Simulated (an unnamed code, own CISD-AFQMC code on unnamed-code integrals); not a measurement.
HAlF, SMILES `[F][AlH-]` (lower singlet) (charge -1, multiplicity 1). This singlet lies 1.08 eV below the relaxed triplet at the level composite: frozen-core CCSD(T) with HF/aug-cc-pVQZ and the correlation energy extrapolated as X^-3 from aug-cc-pVTZ and aug-cc-pVQZ, plus CCSDT(Q) minus CCSD(T) in aug-cc-pVTZ // B3LYP-D3(BJ)/def2-TZVPD (unnamed code).

Z-matrix (Å, degrees):
```
Al
F 1 1.7426
H 1 1.7193 2 98.01
```
Charge -1, spin multiplicity 1.

Frozen-core energies in aug-cc-pVDZ from the unnamed code at a geometry from B3LYP-D3(BJ)/def2-TZVPD; the HF reference has <S^2> = 0.00 (restricted, and unstable towards unrestricted orbitals) and the T1 diagnostic is 0.018.

```
level                                                                             energy (Ha)  difference from CCSDTQ (mHa)
--------------------------------------------------------------------------------  -----------  ----------------------------
HF                                                                                 -341.99988                        312.95
MP2                                                                                -342.28515                         27.68
CCSD                                                                               -342.30423                          8.60
CCSD(T)                                                                            -342.31166                          1.17
CCSDT                                                                              -342.31234                          0.49
CCSDT(Q)                                                                           -342.31285                         -0.02
phaseless AFQMC, CISD trial (own CISD-AFQMC code on the unnamed code integrals; ±0.30 mHa)   -342.31241                          0.42
CCSDTQ                                                                             -342.31283                          0.00
```
